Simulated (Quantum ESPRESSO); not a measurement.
Cs₂KYCl₆, space group Fm-3m (No. 225):

```yaml
crystal:
  lattice:
    - [0.00000, 5.67746, 5.67746]
    - [5.67746, 0.00000, 5.67746]
    - [5.67746, 5.67746, 0.00000]
  atoms:
    - { symbol: K, position: [0.50000, 0.50000, 0.50000] }
    - { symbol: Cs, position: [0.75000, 0.75000, 0.75000] }
    - { symbol: Cs, position: [0.25000, 0.25000, 0.25000] }
    - { symbol: Y, position: [0.00000, 0.00000, 0.00000] }
    - { symbol: Cl, position: [0.76708, 0.23292, 0.23292] }
    - { symbol: Cl, position: [0.23292, 0.76708, 0.76708] }
    - { symbol: Cl, position: [0.23292, 0.76708, 0.23292] }
    - { symbol: Cl, position: [0.76708, 0.23292, 0.76708] }
    - { symbol: Cl, position: [0.23292, 0.23292, 0.76708] }
    - { symbol: Cl, position: [0.76708, 0.76708, 0.23292] }
```
Geometry: a computed entry of the Materials Project; it was not checked against measured cells. It is Cs2KYCl6 in Fm-3m; whether this form has been observed was not checked. Stability against distortions was not tested. The run has no spin polarisation.

| site | Wyckoff letter | site symmetry |
|---|---|---|
| K | b | m-3m |
| Cs | c | -43m |
| Y | a | m-3m |
| Cl | e | 4mm |

Cores are frozen. Against all-electron runs on small test molecules, this scheme's |Vzz| missed by −3 to −9 % on Cl.

Question: Where does symmetry force the field gradient to vanish or to be axial, and what does a PBE PAW density (pw.x of a modified build of Quantum ESPRESSO, JTH datasets) with the all-electron reconstruction of Petrilli and co-workers give?

Answer: 
| site | by symmetry | Vzz (a.u.) | η_Q |
|---|---|---|---|
| K | vanishes (cubic site) | 0 | – |
| Cs | vanishes (cubic site) | 0 | – |
| Y | vanishes (cubic site) | 0 | – |
| Cl | axial, η = 0 (an axis of order 3 or more) | 0.335 | 0.00 |
